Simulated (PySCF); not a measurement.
Gas-phase reaction: 2 SiH3 + C3H5 (allyl) = Si2H5 + C3H6 (cyclic)

Energies from PySCF, thermal terms from the rigid-rotor harmonic-oscillator model, ideal gas at 1 bar. S°(298 K) at PBE0/def2-TZVP differs from the NASA 1993 table for C3H5 (allyl) (-17 J/mol/K); whether the harmonic model or the table's entry is off was not settled. † marks an energy on the PBE0/def2-TZVP geometry and frequencies; other levels use their own. MP2 and CCSD(T) freeze the core. 6-31G* has spherical d functions here. Open shells (unrestricted): SiH3 (multiplicity 2), C3H5 (allyl) (multiplicity 2), Si2H5 (multiplicity 2); the rest are closed-shell singlets. Si2H5: computed as isolated molecules; such fragments, hydroxides, amides, oligomers or adducts are transient or little studied in the gas. MP2 isn't extrapolated to the basis-set limit; its ΔH°(298 K) is -300.8 kJ in def2-SVP and -312.5 kJ in def2-TZVPP. CCSD(T) isn't extrapolated to the basis-set limit; its ΔH°(298 K) is -262.4 kJ in def2-SVP and -273.0 kJ in def2-TZVPP. The harmonic model lacks anharmonicity and excited electronic states, which grow with temperature; levels with a mode under 35 cm⁻¹ are left out. Internal rotation in Si2H5 is treated as a harmonic vibration of one conformer, which makes the entropy rough. Warning, spin contamination: C3H5 (allyl) (CCSD(T)/def2-SVP†, CCSD(T)/def2-TZVPP†, HF/6-31G*, HF/def2-TZVP†, MP2/def2-TZVPP†).

```json
[
 {"level": "CCSD(T)/def2-SVP†", "ΔE electronic, kJ": "-289", "ΔH°(298 K), kJ": "-262", "ΔS°(298 K), J/K": "-163", "ΔG°(1200 K), kJ": "-66"},
 {"level": "CCSD(T)/def2-TZVPP†", "ΔE electronic, kJ": "-299", "ΔH°(298 K), kJ": "-273", "ΔS°(298 K), J/K": "-163", "ΔG°(1200 K), kJ": "-76"},
 {"level": "HF/6-31G*", "ΔE electronic, kJ": "-181", "ΔH°(298 K), kJ": "-150", "ΔS°(298 K), J/K": "-166", "ΔG°(1200 K), kJ": "54"},
 {"level": "HF/def2-TZVP†", "ΔE electronic, kJ": "-166", "ΔH°(298 K), kJ": "-140", "ΔS°(298 K), J/K": "-163", "ΔG°(1200 K), kJ": "56"},
 {"level": "MP2/def2-TZVPP†", "ΔE electronic, kJ": "-339", "ΔH°(298 K), kJ": "-312", "ΔS°(298 K), J/K": "-163", "ΔG°(1200 K), kJ": "-116"},
 {"level": "PBE/def2-SVP", "ΔE electronic, kJ": "-306", "ΔH°(298 K), kJ": "-282", "ΔS°(298 K), J/K": "-162", "ΔG°(1200 K), kJ": "-87"},
 {"level": "PBE0/def2-QZVP†", "ΔE electronic, kJ": "-306", "ΔH°(298 K), kJ": "-280", "ΔS°(298 K), J/K": "-163", "ΔG°(1200 K), kJ": "-83"},
 {"level": "PBE0/def2-SVP†", "ΔE electronic, kJ": "-313", "ΔH°(298 K), kJ": "-287", "ΔS°(298 K), J/K": "-163", "ΔG°(1200 K), kJ": "-90"},
 {"level": "r2SCAN/def2-TZVP†", "ΔE electronic, kJ": "-279", "ΔH°(298 K), kJ": "-253", "ΔS°(298 K), J/K": "-163", "ΔG°(1200 K), kJ": "-56"},
 {"level": "LDA/def2-TZVP†", "ΔE electronic, kJ": "-367", "ΔH°(298 K), kJ": "-341", "ΔS°(298 K), J/K": "-163", "ΔG°(1200 K), kJ": "-145"},
 {"level": "ωB97M-V/def2-TZVP†", "ΔE electronic, kJ": "-313", "ΔH°(298 K), kJ": "-286", "ΔS°(298 K), J/K": "-163", "ΔG°(1200 K), kJ": "-90"}
]
```
ΔH° is lowest at LDA/def2-TZVP† and highest at HF/def2-TZVP†. No reference value is set beside these.
